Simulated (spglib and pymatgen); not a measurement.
EuI2 in Pnma

Space group Pnma (No. 62); a = 12.3714 Å, b = 4.8859 Å, c = 8.4245 Å, α = 90.00°, β = 90.00°, γ = 90.00°

| atom | site | symmetry | x | y | z |
|---|---|---|---|---|---|
| Eu | 4c | .m. | 0.1716 | 0.2500 | 0.1293 |
| I | 4c | .m. | 0.3927 | 0.2500 | 0.3741 |
| I | 4c | .m. | 0.1222 | 0.7500 | 0.3803 |

The cell is strained by -3 % along [111]; perpendicular directions and fractional coordinates are kept.

Task: Which space group has the crystal after this change?

Result: Triclinic, point group -1 (order 2, from 8), Pearson symbol aP12. Geometry alone; nothing is said of energy. Sites in one of the equivalent settings:

Space group P-1 (No. 2); a = 4.872 Å, b = 8.353 Å, c = 12.144 Å, α = 91.46°, β = 90.84°, γ = 90.57°

```
atom  site  symmetry       x       y       z
----  ----  --------  ------  ------  ------
Eu      2i         1  0.2500  0.1293  0.1716
Eu      2i         1  0.2500  0.3707  0.6716
I       2i         1  0.2500  0.1259  0.8927
I       2i         1  0.2500  0.3741  0.3927
I       2i         1  0.7500  0.3803  0.1223
I       2i         1  0.7500  0.1197  0.6222
```

Coordinates from mp-1102093 of the Materials Project (computed, not measured). Analysis: spglib and pymatgen, 0.01 Å.
